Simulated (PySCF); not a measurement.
Gas-phase reaction: 3 Ga(CH₃)₂NH₂ + C₃H₆ (cyclic) → 3 GaH₃.NH₃ + 3 C₃H₄ (propyne)

Method: PySCF energies plus ideal-gas RRHO corrections (1 bar). † marks an energy on the PBE0/def2-TZVP geometry and frequencies. All species are closed-shell singlets. Ga: all electrons, no relativistic terms. Adducts (GaH₃.NH₃) have no counterpoise correction, and HF, PBE, BLYP, B3LYP and PBE0 lack dispersion. Methyl groups turn as free rotors in Ga(CH₃)₂NH₂. Ga(CH₃)₂NH₂, GaH₃.NH₃: computed as isolated molecules; such fragments, hydroxides, amides, oligomers or adducts are transient or little studied in the gas. The harmonic model lacks anharmonicity and excited electronic states, which grow with temperature; levels with a mode under 35 cm⁻¹ are left out. Soft modes under 120 cm⁻¹ make the harmonic entropy rough for GaH₃.NH₃.

```json
[
 {"level": "PBE/def2-TZVP†", "ΔE electronic, kJ": "776", "ΔH°(298 K), kJ": "712", "ΔS°(298 K), J/K": "287", "ΔG°(800 K), kJ": "477"},
 {"level": "PBE0/def2-QZVP†", "ΔE electronic, kJ": "816", "ΔH°(298 K), kJ": "752", "ΔS°(298 K), J/K": "287", "ΔG°(800 K), kJ": "517"},
 {"level": "PBE0/def2-SVP†", "ΔE electronic, kJ": "796", "ΔH°(298 K), kJ": "733", "ΔS°(298 K), J/K": "287", "ΔG°(800 K), kJ": "497"},
 {"level": "r2SCAN/def2-TZVP†", "ΔE electronic, kJ": "786", "ΔH°(298 K), kJ": "723", "ΔS°(298 K), J/K": "287", "ΔG°(800 K), kJ": "487"},
 {"level": "ωB97X-V/def2-TZVP†", "ΔE electronic, kJ": "800", "ΔH°(298 K), kJ": "736", "ΔS°(298 K), J/K": "287", "ΔG°(800 K), kJ": "501"}
]
```
ΔH° is lowest at PBE/def2-TZVP† and highest at PBE0/def2-QZVP†. No reference value is set beside these.
